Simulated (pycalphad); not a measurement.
## Phase fractions of Al-0.4566Mg-7.659Cu (wt.%)

All values are pycalphad results on the COST 507 light-alloy database (1999) (1 atm), not direct measurements. The database dates from 1999; later assessments differ in places, in temperatures and in the compounds included. Phase fractions are per mole of atoms. Kinetics are ignored, which matters at the lower temperatures.

| T (K) | liquid | fcc | ALCU_THETA | SPHASE |
|---|---|---|---|---|
| 920 | 1.000 | - | - | - |
| 880 | 0.347 | 0.653 | - | - |
| 840 | 0.138 | 0.862 | - | - |
| 800 | - | 0.962 | 0.038 | - |
| 760 | - | 0.940 | 0.060 | - |
| 720 | - | 0.926 | 0.074 | - |
| 680 | - | 0.917 | 0.083 | - |
| 640 | - | 0.910 | 0.090 | - |
| 600 | - | 0.906 | 0.094 | - |
| 560 | - | 0.902 | 0.097 | 0.001 |
| 520 | - | 0.898 | 0.093 | 0.008 |
| 480 | - | 0.896 | 0.091 | 0.013 |
| 440 | - | 0.894 | 0.089 | 0.017 |
| 400 | - | 0.893 | 0.087 | 0.019 |
| 360 | - | 0.893 | 0.087 | 0.020 |

Database names, with the compositions (at.%) that they take in these runs: ALCU_THETA: Al 67 Cu 32; SPHASE: Al 50 Mg 25 Cu 25.
